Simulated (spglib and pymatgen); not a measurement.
# SmGa$_{6}$: a form to analyse

```cif
data_Ga12Sm2
_chemical_formula_sum 'Sm2 Ga12'
_space_group_name_H-M_alt 'P4/nbm :1'
_space_group_IT_number 125
_space_group_name_Hall 'P 4 2 -1ab'
_cell_length_a 5.96033
_cell_length_b 5.96033
_cell_length_c 7.58028
_cell_angle_alpha 90.000
_cell_angle_beta 90.000
_cell_angle_gamma 90.000
loop_
_space_group_symop_operation_xyz
  'x, y, z'
  '-y, x, z'
  '-x, -y, z'
  'y, -x, z'
  'x, -y, -z'
  '-y, -x, -z'
  '-x, y, -z'
  'y, x, -z'
  '-x+1/2, -y+1/2, -z'
  'y+1/2, -x+1/2, -z'
  'x+1/2, y+1/2, -z'
  '-y+1/2, x+1/2, -z'
  '-x+1/2, y+1/2, z'
  'y+1/2, x+1/2, z'
  'x+1/2, -y+1/2, z'
  '-y+1/2, -x+1/2, z'
loop_
_atom_site_label
_atom_site_type_symbol
_atom_site_symmetry_multiplicity
_atom_site_Wyckoff_symbol
_atom_site_fract_x
_atom_site_fract_y
_atom_site_fract_z
_atom_site_occupancy
Sm1 Sm 2 c 0.00000 0.50000 0.00000 1
Ga1 Ga 4 g 0.00000 0.00000 0.16000 1
Ga2 Ga 8 m 0.19871 0.30129 0.34647 1
```

Question: Compute the powder pattern for Cu Kα radiation (λ = 1.54184 Å).

Answer: Simulated powder pattern, Cu Kα, λ = 1.54184 Å (kinematic, ideal powder, no thermal factors, no anomalous dispersion; the 30 strongest lines at most, above 1 %, up to 2θ = 90°):

```tsv
2θ (°)	d (Å)	I/Imax (%)	hkl
11.67	7.580	7.2	(001)
24.16	3.684	4.4	(111)
31.75	2.818	32	(112)
32.28	2.774	100	(201)
35.53	2.527	12	(003)
35.71	2.515	22	(211)
38.43	2.343	14	(202)
41.41	2.180	19	(212)
41.68	2.167	40	(113)
42.92	2.107	41	(220)
44.63	2.030	4.6	(221)
47.16	1.927	13	(203)
49.85	1.829	5.9	(311)
52.98	1.728	9.1	(114)
54.36	1.688	20	(312)
56.90	1.618	5.2	(223)
57.64	1.599	7.8	(204)
59.89	1.545	3.0	(214)
61.36	1.511	12	(313)
62.31	1.490	8.0	(400)
63.64	1.462	3.5	(401)
65.76	1.420	9.0	(411)
69.57	1.351	3.9	(205)
69.61	1.351	9.8	(412)
70.46	1.336	14	(314)
70.68	1.333	4.1	(420)
71.61	1.318	3.9	(215)
71.93	1.313	10	(421)
75.21	1.263	4.7	(006)
77.79	1.228	14	(333)
```

The structure is the DFT-relaxed one (GGA, GGA+U or r2SCAN) of Materials Project entry mp-1104451. (spglib and pymatgen; tolerance 0.01 Å.)
